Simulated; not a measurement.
**Whose spectrum is this?**

Method: PBEsol, independent particles, without spin-orbit coupling, line width 0.15 eV (Gaussian); metals get a typed carrier damping. The response is along the first axis of the cell.

```json
{"E (eV)": "0.00", "absorbance (%)": "0.00"}
{"E (eV)": "0.25", "absorbance (%)": "0.00"}
{"E (eV)": "0.50", "absorbance (%)": "0.00"}
{"E (eV)": "0.75", "absorbance (%)": "0.00"}
{"E (eV)": "1.00", "absorbance (%)": "0.00"}
{"E (eV)": "1.25", "absorbance (%)": "0.00"}
{"E (eV)": "1.50", "absorbance (%)": "0.00"}
{"E (eV)": "1.75", "absorbance (%)": "0.00"}
{"E (eV)": "2.00", "absorbance (%)": "0.00"}
{"E (eV)": "2.25", "absorbance (%)": "0.00"}
{"E (eV)": "2.50", "absorbance (%)": "0.00"}
{"E (eV)": "2.75", "absorbance (%)": "0.00"}
{"E (eV)": "3.00", "absorbance (%)": "0.00"}
{"E (eV)": "3.25", "absorbance (%)": "0.00"}
{"E (eV)": "3.50", "absorbance (%)": "0.01"}
{"E (eV)": "3.75", "absorbance (%)": "0.41"}
{"E (eV)": "4.00", "absorbance (%)": "0.88"}
{"E (eV)": "4.25", "absorbance (%)": "0.77"}
{"E (eV)": "4.50", "absorbance (%)": "0.67"}
{"E (eV)": "4.75", "absorbance (%)": "0.59"}
{"E (eV)": "5.00", "absorbance (%)": "0.66"}
{"E (eV)": "5.25", "absorbance (%)": "1.07"}
{"E (eV)": "5.50", "absorbance (%)": "1.07"}
{"E (eV)": "5.75", "absorbance (%)": "0.99"}
{"E (eV)": "6.00", "absorbance (%)": "0.94"}
{"E (eV)": "6.25", "absorbance (%)": "0.94"}
{"E (eV)": "6.50", "absorbance (%)": "1.38"}
{"E (eV)": "6.75", "absorbance (%)": "1.97"}
{"E (eV)": "7.00", "absorbance (%)": "3.74"}
{"E (eV)": "7.25", "absorbance (%)": "5.09"}
{"E (eV)": "7.50", "absorbance (%)": "4.63"}
{"E (eV)": "7.75", "absorbance (%)": "5.23"}
{"E (eV)": "8.00", "absorbance (%)": "5.06"}
{"E (eV)": "8.25", "absorbance (%)": "4.63"}
{"E (eV)": "8.50", "absorbance (%)": "3.84"}
{"E (eV)": "8.75", "absorbance (%)": "3.17"}
{"E (eV)": "9.00", "absorbance (%)": "3.37"}
{"E (eV)": "9.25", "absorbance (%)": "4.37"}
{"E (eV)": "9.50", "absorbance (%)": "5.14"}
{"E (eV)": "9.75", "absorbance (%)": "5.17"}
{"E (eV)": "10.00", "absorbance (%)": "6.54"}
{"E (eV)": "10.25", "absorbance (%)": "9.36"}
{"E (eV)": "10.50", "absorbance (%)": "9.18"}
{"E (eV)": "10.75", "absorbance (%)": "9.00"}
{"E (eV)": "11.00", "absorbance (%)": "5.63"}
{"E (eV)": "11.25", "absorbance (%)": "3.88"}
{"E (eV)": "11.50", "absorbance (%)": "4.00"}
{"E (eV)": "11.75", "absorbance (%)": "4.79"}
{"E (eV)": "12.00", "absorbance (%)": "3.90"}
{"E (eV)": "12.25", "absorbance (%)": "2.93"}
{"E (eV)": "12.50", "absorbance (%)": "2.85"}
{"E (eV)": "12.75", "absorbance (%)": "2.60"}
{"E (eV)": "13.00", "absorbance (%)": "3.20"}
{"E (eV)": "13.25", "absorbance (%)": "4.29"}
{"E (eV)": "13.50", "absorbance (%)": "3.66"}
{"E (eV)": "13.75", "absorbance (%)": "3.70"}
{"E (eV)": "14.00", "absorbance (%)": "4.33"}
{"E (eV)": "14.25", "absorbance (%)": "5.15"}
{"E (eV)": "14.50", "absorbance (%)": "4.00"}
{"E (eV)": "14.75", "absorbance (%)": "3.45"}
{"E (eV)": "15.00", "absorbance (%)": "3.17"}
{"E (eV)": "15.25", "absorbance (%)": "2.94"}
{"E (eV)": "15.50", "absorbance (%)": "2.89"}
{"E (eV)": "15.75", "absorbance (%)": "3.04"}
{"E (eV)": "16.00", "absorbance (%)": "2.98"}
```

To which candidate does it belong?
A. CaH2O2 sheet (P-3m1)
B. CdH2SO sheet (P1)
C. MgH2O2 sheet (P-3m1)
D. CdH2O2 sheet (P-3m1)

A. CaH2O2 sheet (P-3m1): least direct gap 3.77 eV, static polarisability 0.70 Å, strongest peak along the first axis at 10.32 eV. The others: CdH2O2 sheet (P-3m1), least direct gap 2.27 eV, static polarisability 1.04 Å, strongest peak along the first axis at 11.61 eV; MgH2O2 sheet (P-3m1), least direct gap 3.42 eV, static polarisability 0.65 Å, strongest peak along the first axis at 12.12 eV; CdH2SO sheet (P1), least direct gap 1.79 eV, static polarisability 1.63 Å, strongest peak along the first axis at 8.20 eV.

Cells made by substitution are models, which may or may not match a known phase.

Wall times in the study that this comes from, which may hold more runs than are used here (5 atoms, cutoff 420 eV), on shared hosts:

| run | level | formula | k-mesh | dense mesh | hardware | wall time |
| --- | --- | --- | --- | --- | --- | --- |
| cell relaxation | PBE | CaH2O2 | 9×9×1 | – | 4 threads of Intel Xeon 6975P-C (Granite Rapids) | 19 s |
| SCF and bands | PBE | CaH2O2 | 8×8×1 | – | 4 threads of Intel Xeon 6975P-C (Granite Rapids) | 2.1 s |
| SCF and optical response | PBEsol | CaH2O2 | 8×8×1 | 12×12×1 | 4 threads of Intel Xeon 6975P-C (Granite Rapids) | 13 s |
| cell relaxation | PBE | CdH2O2 | 9×9×1 | – | 4 threads of Intel Xeon Platinum 8488C (Sapphire Rapids) | 9.3 s |
| SCF and bands | PBE | CdH2O2 | 9×9×1 | – | 4 threads of Intel Xeon Platinum 8488C (Sapphire Rapids) | 2 s |
| SCF and optical response | PBEsol | CdH2O2 | 9×9×1 | 12×12×1 | 4 threads of Intel Xeon Platinum 8488C (Sapphire Rapids) | 10 s |
| cell relaxation | PBE | MgH2O2 | 9×9×1 | – | 4 threads of Intel Xeon Platinum 8488C (Sapphire Rapids) | 17 s |
| SCF and bands | PBE | MgH2O2 | 10×10×1 | – | 4 threads of Intel Xeon Platinum 8488C (Sapphire Rapids) | 7.6 s |
| SCF and optical response | PBEsol | MgH2O2 | 10×10×1 | 14×14×1 | 4 threads of Intel Xeon Platinum 8488C (Sapphire Rapids) | 78 s |
| cell relaxation | PBE | CdH2SO | 8×8×1 | – | 4 threads of AMD EPYC 9R45 (Zen 5) | 34 s |
| SCF and bands | PBE | CdH2SO | 8×9×1 | – | 4 threads of AMD EPYC 9R45 (Zen 5) | 6.6 s |
| SCF and optical response | PBEsol | CdH2SO | 8×9×1 | 12×12×1 | 4 threads of AMD EPYC 9R45 (Zen 5) | 55 s |

[Logs are printed without paths, hosts, clocks, repeated set-up lines and the standing remarks that a program may print on its own settings, such as how far it seeks lower states.]
